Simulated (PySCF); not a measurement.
Gas-phase reaction: 2 InH₃ + 3 I₂ → 2 InI₃ + 6 H

Energies from PySCF (xtb for GFN2), thermal terms from the rigid-rotor harmonic-oscillator model, ideal gas at 1 bar. † marks an energy on the PBE0/def2-TZVP geometry and frequencies; other levels use their own. CCSD(T) freezes the core. Open shells (unrestricted): H (multiplicity 2); the rest are closed-shell singlets. GFN2 has no spin-polarisation term. B3LYP is the form with VWN-RPA correlation. I, In: scalar-relativistic def2 core potential, no spin-orbit coupling. InH₃: computed as isolated molecules; such fragments, hydroxides, amides, oligomers or adducts are transient or little studied in the gas. CCSD(T) isn't extrapolated to the basis-set limit; its ΔH°(298 K) is 372.4 kJ in def2-SVP and 463.2 kJ in def2-TZVPP. The harmonic model lacks anharmonicity and excited electronic states, which grow with temperature; levels with a mode under 35 cm⁻¹ are left out. Soft modes under 120 cm⁻¹ make the harmonic entropy rough for InI₃.

ΔH° and ΔS° at 298 K: B3LYP/def2-TZVP† 546 kJ, 248 J/K; BLYP/def2-TZVP† 561 kJ, 248 J/K; CCSD(T)/def2-TZVPP† 463 kJ, 248 J/K; GFN2-xTB 711 kJ, 250 J/K; HF/def2-TZVP† 150 kJ, 248 J/K; PBE/def2-SVP 442 kJ, 250 J/K.

**Question.** With the heat capacities included, give log10 K (1 bar) at 600, 1000, 1200, 1400, 2000 K from B3LYP/def2-TZVP†, BLYP/def2-TZVP†, CCSD(T)/def2-TZVPP†, GFN2-xTB, HF/def2-TZVP†, PBE/def2-SVP.

**Answer.** 
```csv
T (K),B3LYP/def2-TZVP†,BLYP/def2-TZVP†,CCSD(T)/def2-TZVPP†,GFN2-xTB,HF/def2-TZVP†,PBE/def2-SVP
600,-33.8,-35.1,-26.6,-48.2,0.7,-24.7
1000,-13.8,-14.6,-9.4,-22.4,6.9,-8.3
1200,-8.6,-9.3,-5.0,-15.9,8.6,-4.1
1400,-4.9,-5.5,-1.9,-11.2,9.8,-1.0
2000,1.8,1.4,4.0,-2.7,12.2,4.5
```
